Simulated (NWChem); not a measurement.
System meant: CH₃F₂STa; SMILES [CH3][Ta]([F])([F])=[S]

Input file for NWChem:

```
start job
memory heap 200 mb stack 900 mb global 1100 mb
geometry units angstroms noautoz
  Ta    -0.019949     0.113647    -0.051374
  S      0.307394    -2.006099    -0.255384
  F      1.440668     0.927120     0.793497
  F     -1.740484     0.453721     0.606691
  C     -0.004788     0.806602    -2.059885
  H      0.958968     0.589233    -2.549633
  H     -0.167440     1.900653    -2.058366
  H     -0.800762     0.327644    -2.653949
end
basis spherical
  * library def2-svp
end
ecp
  Ta library def2-ecp
end
dft
  odft
  mult 2
  xc xpbe96 cpbe96
  iterations 150
  mulliken
end
task dft energy
```

End of the output:

```
 Summary of "ao basis" -> "" (spherical)
 ------------------------------------------------------------------------------
       Tag                 Description            Shells   Functions and Types
 ---------------- ------------------------------  ------  ---------------------
 *                          def2-svp                  on all atoms

 Summary of "ao basis" -> "ao basis" (spherical)
 ------------------------------------------------------------------------------
       Tag                 Description            Shells   Functions and Types
 ---------------- ------------------------------  ------  ---------------------
 Ta                         def2-svp                12       32   6s3p2d1f
 S                          def2-svp                 8       18   4s3p1d
 F                          def2-svp                 6       14   3s2p1d
 C                          def2-svp                 6       14   3s2p1d
 H                          def2-svp                 3        5   2s1p

 Summary of "ao basis" -> "ao basis" (spherical)
 ------------------------------------------------------------------------------
       Tag                 Description            Shells   Functions and Types
 ---------------- ------------------------------  ------  ---------------------
 Ta                         def2-svp                12       32   6s3p2d1f
 S                          def2-svp                 8       18   4s3p1d
 F                          def2-svp                 6       14   3s2p1d
 C                          def2-svp                 6       14   3s2p1d
 H                          def2-svp                 3        5   2s1p

  number of electrons :                   56
  multiplicity        :                    2
 ------------------------------------------------------------------------
  no. of electrons and multiplicity not compatible                  56
 ------------------------------------------------------------------------
 ------------------------------------------------------------------------
  current input line :
    26: task dft energy
 ------------------------------------------------------------------------
 ------------------------------------------------------------------------
 There is an error in the input file
 ------------------------------------------------------------------------
 For more information see the NWChem manual at https://nwchemgit.github.io

0: no. of electrons and multiplicity not compatible:Received an Error in Communication
```

Problem. What is wrong, and how is it mended?

Solution. The program refused the input. Cause: the multiplicity doesn't fit the number of electrons (an even count wants an odd multiplicity, and the reverse). This input runs:
```
start job
memory heap 200 mb stack 900 mb global 1100 mb
geometry units angstroms noautoz
  Ta    -0.019949     0.113647    -0.051374
  S      0.307394    -2.006099    -0.255384
  F      1.440668     0.927120     0.793497
  F     -1.740484     0.453721     0.606691
  C     -0.004788     0.806602    -2.059885
  H      0.958968     0.589233    -2.549633
  H     -0.167440     1.900653    -2.058366
  H     -0.800762     0.327644    -2.653949
end
basis spherical
  * library def2-svp
end
ecp
  Ta library def2-ecp
end
dft
  xc xpbe96 cpbe96
  iterations 150
  mulliken
end
task dft energy
```
It converges to -694.33014 Ha (PBE/def2-SVP with def2 effective core potentials on Ta).
